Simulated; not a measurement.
Bond length: PBE against PBE0 for 16 species with C–C bonds (Å; each level at its own relaxed geometries; where no basis is named, def2-TZVP; DFT functionals carry a dispersion term only where D3 is named).

| species | quantity | PBE | PBE0 | PBE − PBE0 |
|---|---|---|---|---|
| C2H9ClSi2 (SMILES [SiH3][SiH2]CCCl), singlet | mean C–C bond | 1.515 | 1.508 | +0.006 |
| [C3H9OSi]+, singlet | mean C–C bond | 1.508 | 1.501 | +0.007 |
| C3H10Ga2 (SMILES [CH3][GaH][C@@H](C)[GaH2]), singlet | mean C–C bond | 1.539 | 1.531 | +0.007 |
| acetic acid, singlet | mean C–C bond | 1.505 | 1.495 | +0.009 |
| C2H8AlN, C[CH2][AlH][NH2] (Cs), singlet | mean C–C bond | 1.538 | 1.529 | +0.009 |
| C2H11NSi2 (SMILES C[C@H](N)[SiH2][SiH3]), singlet | mean C–C bond | 1.530 | 1.521 | +0.009 |
| C2H7AlO (SMILES CC[O][AlH2]), singlet | mean C–C bond | 1.521 | 1.512 | +0.009 |
| C3H10Si (SMILES CC[SiH2]C), singlet | mean C–C bond | 1.535 | 1.526 | +0.009 |
| C2H10Si2 (SMILES CC[SiH2][SiH3]), singlet | mean C–C bond | 1.535 | 1.526 | +0.009 |
| C3H10Ge (SMILES C[CH](C)[GeH3]), singlet | mean C–C bond | 1.532 | 1.523 | +0.009 |
| C2H9NSi (SMILES CCN[SiH3]), singlet | mean C–C bond | 1.526 | 1.517 | +0.009 |
| C2H4OSi2, bonds 1 C–C, 2 C–H, 2 C–Si, 2 H–Si, 2 O–Si (Cs), singlet | mean C–C bond | 1.355 | 1.345 | +0.010 |
| [C4H9Si]+, singlet | mean C–C bond | 1.352 | 1.342 | +0.010 |
| C2H4Ge (SMILES C#[C][GeH3]), singlet | mean C–C bond | 1.216 | 1.205 | +0.011 |
| C2H5ClSi2 (SMILES [SiH3][SiH2]C#CCl), singlet | mean C–C bond | 1.223 | 1.210 | +0.013 |
| C2H3FSi (SMILES FC#C[SiH3]), singlet | mean C–C bond | 1.216 | 1.203 | +0.013 |

Over these rows PBE lies above PBE0 in 16 and below it in 0. Mean signed difference +0.009 Å (median +0.009), mean absolute 0.009 Å. Range: +0.006 (C2H9ClSi2 (SMILES [SiH3][SiH2]CCCl), singlet) to +0.013 (C2H5ClSi2 (SMILES [SiH3][SiH2]C#CCl), singlet); nearest: C2H9ClSi2 (SMILES [SiH3][SiH2]CCCl), singlet.

PBE0 is itself an approximate functional, so these are differences between two approximations. How the rows were picked: each rests on the lowest structure that PBE0 found for a species, here main-group singlets alone whose bonds of this kind lie within 0.06 Å of each other, and only if it has the bonds drawn (isomer and cluster sets apart). 34 such values of this class stand on points that pass the checks (modes over 15 cm⁻¹, clear bonding, no singlet with degenerate open orbitals and, where defined, T1 under 0.022 for singlets or 0.03 for open shells and <S²> within 0.1 of the pure value); species with a large T1 in CCSD(T) are not taken. For 34 of them PBE reaches like points (same bonds, angles within 12°, torsions within 30°, angle sums at three-coordinate atoms within 8°) that pass too. These 16, one a species, are a random draw from those not tabulated elsewhere. Differences are taken before rounding.

C3H10Ge (SMILES C[CH](C)[GeH3]), singlet: The multiplicity was held at 1; other spin states were not compared, and one may lie lower.
